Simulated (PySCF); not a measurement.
Gas-phase reaction: SiHCl3 + SiHCl2 → SiH2Cl + SiCl4

Computed with PySCF (xtb for GFN2) and rigid-rotor harmonic-oscillator thermochemistry at 1 bar. † marks an energy on the PBE0/def2-TZVP geometry and frequencies; other levels use their own. MP2 freezes the core. Open shells (unrestricted): SiHCl2 (multiplicity 2), SiH2Cl (multiplicity 2); the rest are closed-shell singlets. GFN2 has no spin-polarisation term. B3LYP is the form with VWN-RPA correlation. SiHCl2, SiH2Cl: computed as isolated molecules; such fragments, hydroxides, amides, oligomers or adducts are transient or little studied in the gas. MP2 isn't extrapolated to the basis-set limit.

| level | ΔH°(298 K), kJ |
|---|---|
| B3LYP/def2-TZVP† | ___ |
| GFN2-xTB | ___ |
| HF/def2-TZVP† | 12 |
| MP2/def2-SVP† | -1 |
| MP2/def2-TZVPP† | 4 |
| PBE0/def2-QZVP† | ___ |
| PBE0/def2-TZVP | ___ |
| ωB97M-V/def2-TZVP† | 6 |

Some entries are withheld; supply them.


- B3LYP/def2-TZVP†, ΔH°(298 K), kJ: 14
- GFN2-xTB, ΔH°(298 K), kJ: 45
- PBE0/def2-QZVP†, ΔH°(298 K), kJ: 11
- PBE0/def2-TZVP, ΔH°(298 K), kJ: 10
